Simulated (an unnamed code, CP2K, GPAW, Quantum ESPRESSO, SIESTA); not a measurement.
**Code comparison for HgTe (F-43m, 2 atoms in the cell)**

Relaxation of cell and atoms.

```
HgTe
1.0
    0.00000     3.34526     3.34526
    3.34526     0.00000     3.34526
    3.34526     3.34526     0.00000
Hg Te
1 1
Direct
  0.00000   0.00000   0.00000
  0.25000   0.25000   0.25000
```

Shared settings, as the unnamed code writes them: kpoints.mp_grid.grid = 7 7 7; scf.occupations.method = gaussian; scf.occupations.width = 0.2 eV. Potentials and cutoffs stand in the table.

```
code                                                                                                                                model  final volume (Å³/atom)       cutoff
----------------  -----------------------------------------------------------------------------------------------------------------------  ----------------------  -----------
unnamed                                                                                                            PBE, default PAW files                   36.80      default
Quantum ESPRESSO                                                          PBE, PseudoDojo standard norm-conserving (PBE) pseudopotentials                   36.72        85 Ry
GPAW                                                                                         PBE, GPAW PAW datasets PBE (gpaw-data 1.0.1)                   36.73       600 eV
SIESTA            GGA PBE, numerical atomic orbitals DZP, PseudoDojo PBE standard norm-conserving potentials (rewritten from UPF to PSML)                   36.28  grid 300 Ry
CP2K                                                              PBE, GPW, DZVP-MOLOPT-SR-GTH basis, GTH-PBE potentials (GTH_POTENTIALS)                   37.44  grid 500 Ry
```

On the unnamed code's run: spin-orbit coupling is off.

The spread over the programs that give each value: final volume within 1.16 Å³/atom.

SIESTA and CP2K use small atom-centred bases, whose incompleteness enters pressures, forces and empty levels differently from a plane-wave cutoff. The programs treat the finite-basis stress differently while the cell relaxes: the unnamed code adds an estimate of it.

The starting cell comes from a database of computed structures (which also holds hypothetical and non-ambient phases and stackings), without a prior relaxation at this level. Its lattice was rescaled by a random factor within 2.5 % of one.

Keys are those of the unnamed code.
